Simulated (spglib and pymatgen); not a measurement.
GdNi structure problem

```yaml
crystal:
  lattice:
    - [1.88533, -5.16118, 0.00000]
    - [1.88533, 5.16118, 0.00000]
    - [0.00000, 0.00000, 4.17483]
  atoms:
    - { symbol: Gd, position: [0.13916, 0.86084, 0.75000] }
    - { symbol: Gd, position: [0.86084, 0.13916, 0.25000] }
    - { symbol: Ni, position: [0.56996, 0.43004, 0.25000] }
    - { symbol: Ni, position: [0.43004, 0.56996, 0.75000] }
```

Task: Write the same structure as an XYZ file.

Result: 
```xyz
4
Lattice="1.8853 -5.1612 0.0000 1.8853 5.1612 0.0000 0.0000 0.0000 4.1748" Properties=species:S:1:pos:R:3 pbc="T T T"
Gd     1.8853     3.7247     3.1311
Gd     1.8853    -3.7247     1.0437
Ni     1.8853    -0.7222     1.0437
Ni     1.8853     0.7222     3.1311
```

The structure is the DFT-relaxed one (GGA, GGA+U or r2SCAN) of Materials Project entry mp-542632. Analysis: spglib and pymatgen, 0.01 Å.
